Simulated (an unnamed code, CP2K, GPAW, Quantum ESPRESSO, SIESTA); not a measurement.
## Code comparison for ScIr2 (P1, 6 atoms in the cell)

Self-consistent single point, at a second geometry (lattice scaled by 0.98). First geometry:

```xyz
6
Lattice="0.0000 3.6867 3.6867 3.6867 0.0000 3.6867 3.6867 3.6867 0.0000" Properties=species:S:1:pos:R:3 pbc="T T T"
Sc     5.5205     5.5467     5.5223
Sc     3.7009     3.7127     3.7005
Ir     2.7470     0.9103     2.7723
Ir     0.9442     0.8725     0.9125
Ir     0.9190     2.7608     2.7735
Ir     2.7586     2.7873     0.9091
```

Shared settings, as the unnamed code writes them: kpoints.mp_grid.grid = 4 4 4; scf.occupations.method = fermi_dirac; scf.occupations.width = 0.0073 Ry. Potentials and cutoffs stand in the table.

```tsv
code	model	ΔF from the first geometry (meV/atom)	pressure (GPa)	largest force (eV/Å)	cutoff
CP2K	LDA (Pade form), GPW, DZVP-MOLOPT-SR-GTH basis, GTH-PADE potentials (GTH_POTENTIALS)	-68.2	-2.95	1.009	grid 600 Ry
unnamed code	LDA (PW92), PAW files made with PBE	-11.9	5.79	0.891	30.9 Ry
GPAW	LDA (Perdew-Wang 92), GPAW PAW datasets LDA (gpaw-data 1.0.1)	-18.7	4.50	0.846	800 eV
SIESTA	LDA PW92, numerical atomic orbitals TZP, PseudoDojo LDA standard norm-conserving potentials (rewritten from UPF to PSML)	-11.9	6.06	1.121	grid 400 Ry
Quantum ESPRESSO	LDA (PZ), PSlibrary ultrasoft (LDA) pseudopotentials	-1.7	7.30	0.915	55 Ry
```

For Quantum ESPRESSO (by 0.5 GPa) the energy change implies a higher mean pressure, against the two pressures, than for the other programs: a sign of finite-basis (Pulay) stress.

Size of the force on each atom (eV/Å): Sizes of forces hide their directions.

| code | Sc1 | Sc2 | Ir3 | Ir4 | Ir5 | Ir6 |
|---|---|---|---|---|---|---|
| CP2K | 0.190 | 0.206 | 0.405 | 0.759 | 0.756 | 1.009 |
| unnamed code | 0.184 | 0.212 | 0.358 | 0.697 | 0.657 | 0.891 |
| GPAW | 0.183 | 0.210 | 0.337 | 0.660 | 0.625 | 0.846 |
| SIESTA | 0.200 | 0.224 | 0.476 | 0.890 | 0.836 | 1.121 |
| Quantum ESPRESSO | 0.189 | 0.218 | 0.372 | 0.716 | 0.677 | 0.915 |

On the unnamed code's run: spin-orbit coupling is off. Spin polarisation is off.

The spread over the programs that give each value: ΔF from the first geometry within 66.5 meV/atom; pressure within 10.25 GPa; largest force within 0.275 eV/Å.

CP2K and SIESTA use small atom-centred bases, whose incompleteness enters pressures, forces and empty levels differently from a plane-wave cutoff. The unnamed code's pressure is given at a fixed set of plane waves, as the other plane-wave codes print theirs; with its correction for the finite basis it is 5.84 GPa. The same LDA comes in different parametrisations, which differ slightly. In the force vectors, CP2K (by 0.120) and SIESTA (by 0.233) lie more than 0.08 eV/Å from the median of the plane-wave programs.

The starting cell comes from a database of computed structures (which also holds hypothetical and non-ambient phases and stackings), without a prior relaxation at this level. Its atoms were displaced at random from the sites of space group no. 227. For this run, on top of that: lattice scaled by 0.98.

Keys are those of the unnamed code.
